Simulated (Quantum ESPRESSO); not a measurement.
Field gradients of Cs2KSbF6 from a PBE PAW density (pw.x of a modified build of Quantum ESPRESSO, JTH datasets) with the all-electron reconstruction of Petrilli and co-workers. The input of pw.x:

```
&CONTROL
  calculation = 'scf'
  prefix = 'x'
  pseudo_dir = './pseudo'
  outdir = './out'
  tprnfor = .true.
/
&SYSTEM
  ibrav = 0
  nat = 10
  ntyp = 4
  ecutwfc = 45
  ecutrho = 180
  occupations = 'fixed'
  nbnd = 46
/
&ELECTRONS
  conv_thr = 1e-11
/
ATOMIC_SPECIES
K 39.098 K.GGA_PBE-JTH.UPF
Cs 132.905 Cs.GGA_PBE-JTH.UPF
Sb 121.760 Sb.GGA_PBE-JTH.UPF
F 18.998 F.GGA_PBE-JTH.UPF
CELL_PARAMETERS angstrom
    0.000000000000     4.821460000000     4.821460000000
    4.821460000000     0.000000000000     4.821460000000
    4.821460000000     4.821460000000     0.000000000000
ATOMIC_POSITIONS crystal
K      0.500000000000     0.500000000000     0.500000000000
Cs     0.750000000000     0.750000000000     0.750000000000
Cs     0.250000000000     0.250000000000     0.250000000000
Sb     0.000000000000     0.000000000000     0.000000000000
F      0.770330000000     0.229670000000     0.229670000000
F      0.229670000000     0.770330000000     0.770330000000
F      0.229670000000     0.770330000000     0.229670000000
F      0.770330000000     0.229670000000     0.770330000000
F      0.229670000000     0.229670000000     0.770330000000
F      0.770330000000     0.770330000000     0.229670000000
K_POINTS automatic
4 4 4 0 0 0
```
Geometry: a computed entry of the Materials Project; it was not checked against measured cells. It is Cs2KSbF6 in Fm-3m; whether this form has been observed was not checked. Stability against distortions was not tested.

Vzz is the sum of three terms, each taken along its main axis: the smooth valence density, the ions (nucleus and frozen core) with the augmentation charges of all other spheres, and the all-electron minus smooth density in the atom's own sphere. The split hangs on the datasets.  Cores are frozen. Against all-electron runs on small test molecules, this scheme's |Vzz| missed by −6 to +4 % (−29 % in KF) on F.

```tsv
site	smooth valence density	ions and other spheres	own sphere	Vzz (a.u.)
F (atoms 5, 6, 7, 8, 9, 10)	-0.165	0.263	…	…
```

Question: Some entries are withheld; supply them.

Answer: 
- F (atoms 5, 6, 7, 8, 9, 10), own sphere: 0.406
- F (atoms 5, 6, 7, 8, 9, 10), Vzz (a.u.): 0.505
